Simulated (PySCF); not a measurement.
Gas-phase reaction: Cl2 + 2 H + O2 = 2 HOCl

Method: PySCF energies plus ideal-gas RRHO corrections (1 bar). Table values come from the NASA 1993 polynomials. † marks an energy on the PBE0/def2-TZVP geometry and frequencies. Open shells (unrestricted): H (multiplicity 2), O2 (multiplicity 3); the rest are closed-shell singlets. For this reaction the table lies outside the span of B3LYP, CCSD(T), M06-2X, MP2, PBE0, r2SCAN, ωB97M-V, ωB97X-V in their largest bases here; which side is off was not settled. The table's entry may be an old estimate for HOCl (not checked at source).

LDA/def2-TZVP† gives ΔH°(298 K) = -625.6 kJ.

Task: What does PBE/def2-TZVP† give, and where does the table lie?

Result: PBE/def2-TZVP†: -532.5 kJ. Table: -585.0 kJ.
